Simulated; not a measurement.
A thermal frame of SiC (zinc blende; 3C polytype), cell Si32C32, with the crystal as the starting point [in the run: it stayed crystalline; mean temperature 299 K (target 300 K); density 3.20 g/cm³], from MD with PBEsol at 300 K. DFT level: PBEsol (plane waves, PAW).

```
Property                                          Result
-----------------  -------------------------------------
plane-wave cutoff                                 420 eV
k-points                                          Γ only
Fermi-Dirac width                               0.026 eV
spin               not polarised; no spin-orbit coupling
```

A check of the k-sampling: on the last frame of the same run a denser mesh moved the PBEsol forces by 0.033 eV/Å rms, the static pressure by -0.27 GPa and the free energy by -66 meV/atom.

```yaml
crystal:
  lattice:
    - [8.73369, 0.00000, 0.00000]
    - [0.00000, 8.73369, 0.00000]
    - [0.00000, 0.00000, 8.73369]
  atoms:
    - { symbol: Si, position: [0.98876, 0.01657, 0.98328] }
    - { symbol: C, position: [0.11990, 0.14367, 0.36719] }
    - { symbol: Si, position: [0.99345, 0.25290, 0.23885] }
    - { symbol: C, position: [0.11479, 0.38329, 0.11969] }
    - { symbol: Si, position: [0.24360, 0.01689, 0.23492] }
    - { symbol: C, position: [0.36925, 0.14303, 0.11582] }
    - { symbol: Si, position: [0.24132, 0.26810, 0.99208] }
    - { symbol: C, position: [0.37257, 0.39358, 0.35830] }
    - { symbol: Si, position: [0.00097, 0.00818, 0.48494] }
    - { symbol: C, position: [0.12286, 0.12874, 0.86887] }
    - { symbol: Si, position: [0.99984, 0.25774, 0.73946] }
    - { symbol: C, position: [0.12037, 0.39396, 0.61896] }
    - { symbol: Si, position: [0.24736, 0.00644, 0.73948] }
    - { symbol: C, position: [0.37000, 0.13788, 0.61301] }
    - { symbol: Si, position: [0.24740, 0.27005, 0.49013] }
    - { symbol: C, position: [0.36832, 0.38892, 0.85952] }
    - { symbol: Si, position: [0.99944, 0.50926, 0.99093] }
    - { symbol: C, position: [0.11826, 0.62918, 0.35935] }
    - { symbol: Si, position: [0.98704, 0.76597, 0.23903] }
    - { symbol: C, position: [0.11525, 0.88917, 0.11519] }
    - { symbol: Si, position: [0.24806, 0.50826, 0.23902] }
    - { symbol: C, position: [0.36637, 0.64100, 0.11068] }
    - { symbol: Si, position: [0.23959, 0.76532, 0.99381] }
    - { symbol: C, position: [0.36142, 0.88297, 0.36424] }
    - { symbol: Si, position: [0.99244, 0.50929, 0.48426] }
    - { symbol: C, position: [0.12570, 0.64266, 0.86861] }
    - { symbol: Si, position: [0.99498, 0.75354, 0.74123] }
    - { symbol: C, position: [0.11993, 0.88044, 0.61553] }
    - { symbol: Si, position: [0.24532, 0.51209, 0.73895] }
    - { symbol: C, position: [0.37554, 0.63757, 0.61008] }
    - { symbol: Si, position: [0.23448, 0.75652, 0.48748] }
    - { symbol: C, position: [0.37374, 0.88915, 0.86322] }
    - { symbol: Si, position: [0.49309, 0.01427, 0.99522] }
    - { symbol: C, position: [0.61903, 0.13889, 0.36381] }
    - { symbol: Si, position: [0.48924, 0.26505, 0.23669] }
    - { symbol: C, position: [0.61685, 0.38235, 0.11252] }
    - { symbol: Si, position: [0.73709, 0.01518, 0.23802] }
    - { symbol: C, position: [0.86712, 0.14236, 0.11130] }
    - { symbol: Si, position: [0.74899, 0.26395, 0.98097] }
    - { symbol: C, position: [0.87277, 0.38862, 0.36504] }
    - { symbol: Si, position: [0.48980, 0.01045, 0.48876] }
    - { symbol: C, position: [0.61637, 0.13804, 0.85968] }
    - { symbol: Si, position: [0.49730, 0.26314, 0.73296] }
    - { symbol: C, position: [0.62452, 0.38254, 0.61459] }
    - { symbol: Si, position: [0.73922, 0.01524, 0.73993] }
    - { symbol: C, position: [0.87509, 0.13603, 0.61830] }
    - { symbol: Si, position: [0.75514, 0.25833, 0.49344] }
    - { symbol: C, position: [0.86931, 0.37510, 0.85385] }
    - { symbol: Si, position: [0.49259, 0.51092, 0.98801] }
    - { symbol: C, position: [0.62044, 0.63443, 0.35803] }
    - { symbol: Si, position: [0.48972, 0.76361, 0.24082] }
    - { symbol: C, position: [0.62340, 0.88679, 0.11886] }
    - { symbol: Si, position: [0.74383, 0.51064, 0.23957] }
    - { symbol: C, position: [0.86396, 0.63986, 0.11609] }
    - { symbol: Si, position: [0.74342, 0.75836, 0.99235] }
    - { symbol: C, position: [0.86719, 0.89612, 0.36206] }
    - { symbol: Si, position: [0.50495, 0.51380, 0.48966] }
    - { symbol: C, position: [0.61813, 0.64239, 0.86295] }
    - { symbol: Si, position: [0.49730, 0.75971, 0.74450] }
    - { symbol: C, position: [0.61518, 0.88571, 0.61230] }
    - { symbol: Si, position: [0.74209, 0.51868, 0.73721] }
    - { symbol: C, position: [0.86778, 0.63230, 0.60909] }
    - { symbol: Si, position: [0.73717, 0.76497, 0.48738] }
    - { symbol: C, position: [0.86650, 0.88676, 0.87130] }
```

Forces from the machine-learned potential CHGNet 0.3.0 on some atoms (eV/Å):

```csv
atom,Fx Fy Fz
Si3,-0.263 0.747 0.224
Si5,-0.193 -0.372 0.450
C6,-0.255 -0.345 -0.277
C8,0.122 -0.339 0.932
Si9,-0.327 0.338 0.586
Si13,-0.086 0.303 -0.046
C24,0.103 0.464 -0.047
Si27,-0.496 0.587 0.023
C28,-0.295 0.225 0.035
Si29,0.324 0.661 -0.141
C40,-0.455 -0.653 -0.364
C42,-0.029 -0.086 0.570
C44,-0.025 0.478 -0.298
Si47,-0.621 0.059 -0.468
Si51,0.132 -0.101 -0.231
C52,-0.850 -0.009 -0.394
```

Problem. Give the DFT forces on the same atoms (eV/Å), the static pressure (no kinetic part), the Kohn-Sham gap at the supercell's Γ point.

Solution. 
```tsv
atom	Fx Fy Fz
Si3	-0.469 1.634 0.367
Si5	-0.327 -0.588 0.906
C6	-0.450 -0.559 -0.398
C8	0.271 -0.675 1.445
Si9	-0.788 0.649 1.174
Si13	-0.048 0.618 -0.114
C24	0.260 0.823 -0.199
Si27	-0.738 1.311 -0.084
C28	-0.374 0.241 -0.023
Si29	0.686 1.102 -0.114
C40	-0.719 -1.284 -0.634
C42	0.058 0.116 0.933
C44	-0.098 0.930 -0.336
Si47	-1.113 0.383 -0.814
Si51	0.282 -0.350 -0.346
C52	-1.511 -0.155 -0.516
```
- static pressure (no kinetic part) = -0.59 GPa
- Kohn-Sham gap at the supercell's Γ point = 1.07 eV
